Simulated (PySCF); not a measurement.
CH5AlAsFO, SMILES C[O][Al]([AsH2])[F]. Geometry: B3LYP-D3(BJ)/def2-SVP. The structure was generated by enumeration; whether it is a known compound was not checked. One conformer was computed; it need not be the lowest.

Task: Give the equilibrium geometry at B3LYP-D3(BJ)/def2-SVP (PySCF confirms it by a frequency run) as bond lengths and angles. (An estimate is asked for; the answer gives what the named calculation found.)

Result: Several could match; the one computed here: 
Atoms: Al1 As2 H3 H4 F5 O6 C7 H8 H9 H10. Bond lengths (Å): Al1–As2 2.416, Al1–F5 1.670, Al1–O6 1.686, As2–H3 1.531, As2–H4 1.531, O6–C7 1.399, C7–H8 1.105, C7–H9 1.105, C7–H10 1.106. Bond angles (°): As2–Al1–F5 120.6, As2–Al1–O6 119.9, F5–Al1–O6 119.4, Al1–As2–H3 90.1, Al1–As2–H4 90.7, H3–As2–H4 92.7, Al1–O6–C7 141.6, O6–C7–H8 110.4, O6–C7–H9 110.4, O6–C7–H10 112.7, H8–C7–H9 107.5, H8–C7–H10 107.9, H9–C7–H10 107.9.
Charge 0, spin multiplicity 1.
